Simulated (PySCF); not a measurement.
Gas-phase reaction: GaH2Cl → GaCl + H2

Energies from PySCF (xtb for GFN2), thermal terms from the rigid-rotor harmonic-oscillator model, ideal gas at 1 bar. † marks an energy on the PBE0/def2-TZVP geometry and frequencies; other levels use their own. All species are closed-shell singlets. B3LYP is the form with VWN-RPA correlation. Ga: all electrons, no relativistic terms. GaH2Cl: computed as isolated molecules; such fragments, hydroxides, amides, oligomers or adducts are transient or little studied in the gas. The harmonic model lacks anharmonicity and excited electronic states, which grow with temperature; levels with a mode under 35 cm⁻¹ are left out.

```csv
level,"ΔE electronic, kJ","ΔH°(298 K), kJ","ΔS°(298 K), J/K","ΔG°(1600 K), kJ"
B3LYP/def2-TZVP†,-16,-18,106,-192
BLYP/def2-TZVP†,-33,-36,106,-209
GFN2-xTB,-14,-15,104,-182
PBE/def2-TZVP†,-6,-8,106,-182
ωB97M-V/def2-TZVP†,4,1,106,-172
```
ΔH° is lowest at BLYP/def2-TZVP† and highest at ωB97M-V/def2-TZVP†. No reference value is set beside these.
